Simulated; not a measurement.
Starting geometry of a relaxation: [Zr(OH)4]+ (intended: bonds 4 H–O, 4 O–Zr), torsions set: O2-Zr1-O4-H5 = 0 deg, O2-Zr1-O6-H7 = 120 deg.

```xyz
9

Zr    -0.0163    -0.1076    -0.0674
O      1.5859    -0.2904    -1.0564
H      2.2579     0.4055    -1.0924
O      0.3350     0.2050     1.7581
H      1.2444     0.2528     2.0747
O     -0.7697     1.5036    -0.7103
H     -1.6470     1.4553    -1.1183
O     -1.2855    -1.4955    -0.2719
H     -1.7046    -1.9286     0.4841
```
Charge +1, spin multiplicity 2.

Problem. What does the optimisation end at, by PBE/def2-TZVP with def2 ECPs, unrestricted?

Solution. After 16 energy evaluations the energy has fallen by 25.7 kcal/mol and the intended bonds are there. The end point (D2d): minimum. The set torsions now read -119, 1°.

Final geometry:
Distances (Å): Zr1–O2 1.949, Zr1–O4 1.949, Zr1–O6 1.949, Zr1–O8 1.949, O2–H3 0.972, O4–H5 0.972, O6–H7 0.972, O8–H9 0.972; angles (°): O2–Zr1–O4 106.8, O2–Zr1–O6 115.1, O2–Zr1–O8 106.7, O4–Zr1–O6 106.7, O4–Zr1–O8 115.1, O6–Zr1–O8 106.7, Zr1–O2–H3 174.4, Zr1–O4–H5 174.1, Zr1–O6–H7 173.9, Zr1–O8–H9 174.2.

At the end point <S²> = 0.76. Spin–orbit coupling is left out, which matters for heavy atoms. The multiplicity was held at 2; other spin states were not compared, and one may lie lower. Bonds are judged by distance (1.2 times the sum of covalent radii, 1.32 for bridging hydrogen, 1.5 where pieces are held stiffly; atoms across a flat four-ring of two O, N, S or halogen bridges, and doubly bridged s-block atoms, are not joined).
